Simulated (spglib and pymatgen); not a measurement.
```yaml
crystal:
  lattice:
    - [4.68898, 0.00000, 0.00000]
    - [0.00000, 4.68898, 0.00000]
    - [0.00000, 0.00000, 4.68898]
  atoms:
    - { symbol: Sc, position: [0.00000, 0.50000, 0.50000] }
    - { symbol: Sc, position: [0.50000, 0.00000, 0.50000] }
    - { symbol: Sc, position: [0.50000, 0.50000, 0.00000] }
    - { symbol: In, position: [0.00000, 0.00000, 0.00000] }
    - { symbol: B, position: [0.50000, 0.50000, 0.50000] }
```

Q: Give the reciprocal lattice vectors (with 2π) and the volume of the Brillouin zone.

A: rows in 1/Å:
```
1.3400  0.0000  0.0000
0.0000  1.3400  0.0000
0.0000  0.0000  1.3400
```

Zone volume 2.406 Å⁻³.

Q: Reduce the Γ-centred 5×5×5 Monkhorst–Pack mesh by symmetry and time reversal: how many points are left?

A: 10 of 125.

Q: Give a standard band path and its points in this reciprocal basis.

A: One answer among several that fit: the path of Hinuma et al. (seekpath, lattice type cP2): Γ–X, X–M, M–Γ, Γ–R, R–X, R–M.

```
point      k1      k2      k3
-----  ------  ------  ------
Γ      0.0000  0.0000  0.0000
X      0.0000  0.5000  0.0000
M      0.5000  0.5000  0.0000
R      0.5000  0.5000  0.5000
```

Coordinates from mp-19726 of the Materials Project (computed, not measured). (spglib and pymatgen; tolerance 0.01 Å.)
